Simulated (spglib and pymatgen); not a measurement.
**Co(NiS₂)₂: a form to analyse**

A powder of Co(NiS$_{2}$)$_{2}$ is cubic.

Simulated powder pattern, Cu Kα, λ = 1.54184 Å (kinematic, ideal powder, no thermal factors, no anomalous dispersion; the 18 strongest lines at most, above 1 %, up to 2θ = 90°):

```json
[
 {"2θ (°)": "16.36", "I/Imax (%)": "13"},
 {"2θ (°)": "26.86", "I/Imax (%)": "27"},
 {"2θ (°)": "31.61", "I/Imax (%)": "100"},
 {"2θ (°)": "38.36", "I/Imax (%)": "49"},
 {"2θ (°)": "47.45", "I/Imax (%)": "10"},
 {"2θ (°)": "50.52", "I/Imax (%)": "41"},
 {"2θ (°)": "55.37", "I/Imax (%)": "83"},
 {"2θ (°)": "58.14", "I/Imax (%)": "2.3"},
 {"2θ (°)": "62.59", "I/Imax (%)": "3.9"},
 {"2θ (°)": "65.17", "I/Imax (%)": "11"},
 {"2θ (°)": "69.36", "I/Imax (%)": "9.9"},
 {"2θ (°)": "71.82", "I/Imax (%)": "1.7"},
 {"2θ (°)": "75.84", "I/Imax (%)": "4.8"},
 {"2θ (°)": "78.22", "I/Imax (%)": "17"},
 {"2θ (°)": "82.14", "I/Imax (%)": "12"},
 {"2θ (°)": "88.35", "I/Imax (%)": "2.4"}
]
```

### Question
Index the lines and give the lattice centring and cell parameters.

### Answer
With 1/d² = (h² + k² + l²)/a², the values of sin²θ stand in the ratios 3 : 8 : 11 : 16 : 24 : 27 : 32 : 35 : 40 : 43 : 48 : 51 : 56 : 59 : 64 : 72. Centring F, a = 9.387 Å, b = 9.387 Å, c = 9.387 Å, α = 90.00°, β = 90.00°, γ = 90.00°. Lines: 16.36° (111), 26.86° (220), 31.61° (311), 38.36° (400), 47.45° (422), 50.52° (511)+(333), 55.37° (440), 58.14° (531), 62.59° (620), 65.17° (533), 69.36° (444), 71.82° (551)+(711), 75.84° (642), 78.22° (553)+(731), 82.14° (800), 88.35° (822)+(660). The structure behind the pattern has space group Fd-3m, origin choice 1 (No. 227); the lines alone need not fix it.

Coordinates from mp-672235 of the Materials Project (computed, not measured). By spglib and pymatgen, symprec 0.01 Å.
